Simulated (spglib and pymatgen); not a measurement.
# CsGdHgSe$_{3}$ in Cmcm

Space group Cmcm (No. 63); a = 4.3435 Å, b = 16.3459 Å, c = 11.2525 Å, α = 90.00°, β = 90.00°, γ = 90.00°

```tsv
atom	site	symmetry	x	y	z
Cs	4c	m2m	0.0000	0.7438	0.2500
Gd	4a	2/m..	0.0000	0.0000	0.0000
Hg	4c	m2m	0.0000	0.4545	0.2500
Se	4c	m2m	0.0000	0.0603	0.2500
Se	8f	m..	0.0000	0.3807	0.0423
```

Q: Decompose the zone-centre vibrations into irreducible representations and say which are IR or Raman active.

A: Point group mmm, 12 atoms in the primitive cell, 36 modes. Γ = 5Ag + 4B1g + B2g + 5B3g + 2Au + 7B1u + 7B2u + 5B3u. Acoustic: B1u + B2u + B3u. IR active: 6B1u + 6B2u + 4B3u. Raman active: 5Ag + 4B1g + B2g + 5B3g. Silent: 2Au. (Labels as in phonopy's character tables, standard setting.)

The structure is the DFT-relaxed one (GGA, GGA+U or r2SCAN) of Materials Project entry mp-22291. (spglib and pymatgen; tolerance 0.01 Å.)
